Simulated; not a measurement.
What each level gives and costs: NaHF₂ (C2, 4 atoms in the cell)

```
CELL_PARAMETERS angstrom
      2.63405    -2.49233     0.00000
      2.63405     2.49233     0.00000
     -0.45418     0.00000     3.21123
ATOMIC_POSITIONS crystal
  Na 0.78126 0.21874 0.00000
  H  0.10216 0.89784 0.50000
  F  0.27759 0.15127 0.61089
  F  0.84873 0.72241 0.38911
```

Program: an electronic-structure code, default PAW files made with PBE; each row names its functional.

Base settings: basis.ecutwfc = 420 eV; kpoints.mp_grid.grid = 5 5 6; hamiltonian.xc = hse06; hamiltonian.pseudopotentials = {kind: paw} (the program's default PAW files); scf.occupations.method = fermi_dirac; scf.occupations.width = 0.05 eV.

Differences are taken from HSE06, a reference of convenience: it is no measurement, and no ranking of the functionals follows.

Core times come from one kind of shared machine and are given to one figure; runs under 30 s give none.

The starting cell comes from a database of computed structures (which also holds hypothetical and non-ambient phases and stackings), without a prior relaxation at this level. Its lattice was rescaled by a random factor within 2.5 % of one. In the base run, with a pressure of about 3 GPa the cell is away from its equilibrium volume at this level. The program's pressure includes its estimate of the finite-basis (Pulay) stress.

| level | gap on the mesh less reference (eV) | pressure less reference (GPa) | largest difference in the force on any atom (eV/Å) | core time / reference (rough) |
|---|---|---|---|---|
| PBEsol | -2.312 | 0.48 | 0.374 | – |
| PBE0 | 0.781 | -0.02 | 0.009 | 0.9 |
| HSE06 | 0.000 | 0.00 | 0.000 | 1 |

Keys are those of the program.
